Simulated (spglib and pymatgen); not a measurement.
**NaFeN in P6₃mc**

Space group P6₃mc (No. 186); a = 2.979 Å, b = 2.979 Å, c = 9.678 Å, α = 90.00°, β = 90.00°, γ = 120.00°

| atom | site | symmetry | x | y | z |
|---|---|---|---|---|---|
| Na | 2b | 3m. | 0.3333 | 0.6667 | 0.2607 |
| Fe | 2a | 3m. | 0.0000 | 0.0000 | 0.0182 |
| N | 2b | 3m. | 0.6667 | 0.3333 | 0.0658 |

Task: Decompose the zone-centre vibrations into irreducible representations and say which are IR or Raman active.

Result: Point group 6mm, 6 atoms in the primitive cell, 18 modes. Γ = 3A1 + 3B1 + 3E1 + 3E2. Acoustic: A1 + E1. IR active: 2A1 + 2E1. Raman active: 2A1 + 2E1 + 3E2. Silent: 3B1. (Labels as in phonopy's character tables, standard setting.)

Coordinates from mp-1245896 of the Materials Project (computed, not measured). (spglib and pymatgen; tolerance 0.01 Å.)
